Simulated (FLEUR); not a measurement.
A self-consistent single point of Si (R-3m, 2 atoms in the cell) with FLEUR.

Method: FLEUR with PBEsol, all-electron FLAPW (FLEUR), scalar-relativistic valence.

```
Si
1.0
    0.00000     2.70735     2.70735
    2.70735     0.00000     2.70735
    2.70735     2.70735     0.00000
Si
2
Cartesian
  0.02887   0.02887   0.02887
  1.35368   1.35368   1.35368
```

Reference input (self-consistent single point, DFT, PBEsol, all-electron FLAPW (FLEUR), scalar-relativistic valence): Kmax = 4 1/bohr; GmaxXC = 12 1/bohr; xcFunctional = PBEs; jspins = 1; l_soc = F; mode = hist; fermiSmearingEnergy = 0.00036749 Htr; mesh (inpgen div1-3) = 4 4 4; inpgen gamma flag = true; Gmax = 12 1/bohr; numbands = 0; maxIterBroyd = 40. This run's input differs from it in these lines:

```diff
@@ -15,3 +15,3 @@
 &exco xctyp='PBEs' /
-&kpt div1=4 div2=4 div3=4 gamma=t /
+&kpt div1=12 div2=12 div3=12 gamma=t /
 &end /
```

Output, abridged:

```
 Iteration:     1   Distance:       7.94247503 me/bohr^3
 Iteration:     2   Distance:       7.49073521 me/bohr^3
 Iteration:     3   Distance:       0.91251069 me/bohr^3
 Iteration:     4   Distance:       0.46868420 me/bohr^3
 Iteration:     5   Distance:       0.21789411 me/bohr^3
   [... 4 lines left out ...]
 Iteration:    10   Distance:       0.00011543 me/bohr^3
 Iteration:    11   Distance:       0.00001966 me/bohr^3
 Iteration:    12   Distance:       0.00001656 me/bohr^3
 Iteration:    13   Distance:       0.00000132 me/bohr^3
 Reset of history
 Run finished successfully
 Stop message:
   Structural relaxation: new displacements generated

[file out, last iteration]
             iter=     14
[...]
          total density-effective poten   -8.9616214254E+02
          total charge density-energy d   -4.0669369390E+01
 Updated energy parameters for spin:           1
[...]
 fermi energy and band-weighting factors:

[...]
FERMIE:
          first approx. to ef    (T=0)  :   0.223816 htr   (energy of the highest occ. eigenvalue)
          number of occ. states  (T=0)  :        756
          first approx. to seigv (T=0)  :   0.245685 htr
          sum of weights of occ. states :   4.000000
          sum of semicore charge        :   0.000000 e
FERHIS:  Fermi-Energy by histogram:
          bandgap                     :   0.010872 htr
   [... lines left out ...]
          charge neutrality (T=0)     :   0.000000    (zero if the highest occ. eigenvalue is "entirely" occupied)
 Direct bandgap for spin            1 :    8.4402134820737496E-002  Htr
   [... lines left out ...]
 ---->    (input%tkb*entropy) TS=              0.0000000000 htr
 ---->    free energy=                      -579.0197232654 htr
      extrapolation for T->0
 ---->    total electron energy=            -579.0197232654 htr
 ***** TOTAL FORCES ON ATOMS *****
 TOTAL FORCE FOR ATOM TYPE=  1  X= -1.252   Y= -1.252   Z= -1.252
                       FX_TOT=-0.008310 FY_TOT=-0.008310 FZ_TOT=-0.008310
```

The run converged in 13 iterations. FLEUR gives forces in its relaxation mode, with a further iteration, so its stop message speaks of a relaxation. Against the reference run the free energy falls by 99.7 meV/atom and the gap on the mesh goes from 0.339 to 0.296 eV.

The starting cell has typed, rounded lattice constants, without a prior relaxation at this level. Its lattice was rescaled by up to half a per cent. One atom was moved a little off its site on purpose. Values depend on the basis (sphere radii, cutoffs, local orbitals), which need not be converged.

Cost on one core of a shared machine: roughly 70 s.
